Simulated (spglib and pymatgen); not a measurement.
```yaml
crystal:
  lattice:
    - [3.80955, 2.19944, 7.20957]
    - [-3.80955, 2.19944, 7.20957]
    - [0.00000, -4.39888, 7.20957]
  atoms:
    - { symbol: Y, position: [0.16677, 0.16677, 0.16677] }
    - { symbol: Y, position: [0.83323, 0.83323, 0.83323] }
    - { symbol: I, position: [0.58133, 0.93088, 0.23131] }
    - { symbol: I, position: [0.41867, 0.06912, 0.76869] }
    - { symbol: I, position: [0.93088, 0.23131, 0.58133] }
    - { symbol: I, position: [0.06912, 0.76869, 0.41867] }
    - { symbol: I, position: [0.23131, 0.58133, 0.93088] }
    - { symbol: I, position: [0.76869, 0.41867, 0.06912] }
```

Problem. Compute the reciprocal basis b1, b2, b3 (a_i·b_j = 2π δ_ij).

Solution. rows in 1/Å:
```
 0.8247   0.4761   0.2905
-0.8247   0.4761   0.2905
 0.0000  -0.9522   0.2905
```

Zone volume 0.6844 Å⁻³.

Problem. How many irreducible k-points remain of a Γ-centred 8×8×8 mesh, with time reversal?

Solution. 90 of 512.

Problem. Which high-symmetry points and path would a band plot use?

Solution. This is not unique; one that fits is the path of Hinuma et al. (seekpath, lattice type hR1): Γ–T, T–H_2, H_0–L, L–Γ, Γ–S_0, S_2–F, F–Γ.

| point | k1 | k2 | k3 |
|---|---|---|---|
| Γ | 0.0000 | 0.0000 | 0.0000 |
| T | 0.5000 | 0.5000 | 0.5000 |
| H_2 | 0.7713 | 0.2287 | 0.5000 |
| H_0 | 0.5000 | -0.2287 | 0.2287 |
| L | 0.5000 | 0.0000 | 0.0000 |
| S_0 | 0.3644 | -0.3644 | 0.0000 |
| S_2 | 0.6356 | 0.0000 | 0.3644 |
| F | 0.5000 | 0.0000 | 0.5000 |

Coordinates from mp-571442 of the Materials Project (computed, not measured). Worked out with spglib and pymatgen to 0.01 Å.
